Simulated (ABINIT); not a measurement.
ABINIT 10.0.3, DFT, PBE, plane waves, JTH v2.0 PBE PAW: diamond-structure Si, atoms displaced (Si32), 32 atoms. Basis and mesh were picked for this test and aren't claimed converged.

| Quantity | Value |
|---|---|
| cell | 10.86, 10.86, 5.43 Å; 90, 90, 90° |
| distance to the nearest atom | 2.25 to 2.37 Å |
| task | scf |
| ecut | 15 Ha |
| pawecutdg | 30 Ha |
| nband | 80 |
| k mesh (ngkpt) | 1×1×1 |
| shiftk | 0×0×0 |
| nstep | 100 |
| tolvrs | 1e-09 |
| occopt | 1 |
| diemac | 12 |
| prtwf | 0 |
| prtden | 0 |
| paral_kgb | 1 |
| ranks over k-points and spins (np_spkpt) | 1 |
| ranks over bands (npband) | 4 |
| ranks over FFT planes (npfft) | 1 |
| wfoptalg | 114 |
| iscf | 17 (default) |
| npulayit | 7 (default) |
| diemix | 0.7 (default) |
| dielng | 1.07748 (default) |
| kptopt | 1 (default) |
| k-points after symmetry | 1 |
| bands | 80 |
| symmetry operations | 1 |

Hardware: AMD EPYC (Zen 5), 96 cores on 1 socket, no SMT, 12 L3 cache groups.

Times are wall-clock medians of two to five runs, from launch to exit, with nothing else on the machine. Processes are pinned to neighbouring cores unless said otherwise. Build: conda-forge: MPICH, OpenBLAS, FFTW3, no OpenMP, no ScaLAPACK. Other compilers and libraries give other times. Scratch files lie in a memory file system.

All on 4 ranks. The candidates, on 4 cores each, agree within 1.0 meV/atom in energy, 10 meV/Å in forces (largest component), 0.050 GPa in pressure:
A. bandpp = 20, nline = 3
B. bandpp = 20, nline = 8
C. bandpp = 1, nline = 4 (default)
D. bandpp = 20, nline = 4 (default)
E. bandpp = 20, nline = 2

Task: Pick the fastest of these ways to run it.

Result: D (bandpp = 20, nline = 4 (default)), 10 s. At the other end E takes 2.2× as long.

```csv
candidate,wall time,repeats,SCF iterations
D,10 s,3 runs within 1 %,10
C,12 s,3 runs within 1 %,13
B,13 s,3 runs within 1 %,9
A,14 s,3 runs within 1 %,16
E,22 s,2 runs within 1 %,33
```

From the slowest to the fastest: The largest move is in potentials (rhotov, setvtr, PAW on-site terms): 11 s to 3.7 s. Building the potential (rhotov) goes from 9.5 s to 2.7 s, most of the change.
